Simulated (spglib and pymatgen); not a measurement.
```
CELL_PARAMETERS angstrom
     -4.27433     4.27433     6.54465
      4.27433    -4.27433     6.54465
      4.27433     4.27433    -6.54465
ATOMIC_POSITIONS crystal
  Tl 0.99577 0.49577 0.80234
  Tl 0.00423 0.50423 0.19766
  Tl 0.49577 0.69343 0.50000
  Tl 0.50423 0.30657 0.50000
  Tl 0.69343 0.19343 0.19766
  Tl 0.30657 0.80657 0.80234
  Tl 0.19343 0.99577 0.50000
  Tl 0.80657 0.00423 0.50000
  Pb 0.00000 0.00000 0.00000
  Pb 0.50000 0.50000 0.00000
  Se 0.75000 0.75000 0.00000
  Se 0.25000 0.25000 0.00000
  Se 0.33693 0.83693 0.17386
  Se 0.66307 0.16307 0.82614
  Se 0.83693 0.66307 0.50000
  Se 0.16307 0.33693 0.50000
```

Problem. Reduce this cell to its standard setting and name the space group.

Solution. Tetragonal, point group 4/mmm, Pearson symbol tI32; the primitive cell holds 16 atoms. Sites, in one of the equivalent choices of origin:

Space group I4/mcm (No. 140); a = b = 8.5487 Å, c = 13.0893 Å, α = β = γ = 90.00°

```
atom  site  symmetry       x       y       z
----  ----  --------  ------  ------  ------
Tl     16l       ..m  0.1512  0.3488  0.1554
Pb      4c     4/m..  0.0000  0.0000  0.0000
Se      4a       422  0.0000  0.0000  0.2500
Se      8h      m.2m  0.3369  0.1631  0.0000
```

Coordinates from mp-1189804 of the Materials Project (computed, not measured). Analysis: spglib and pymatgen, 0.01 Å.
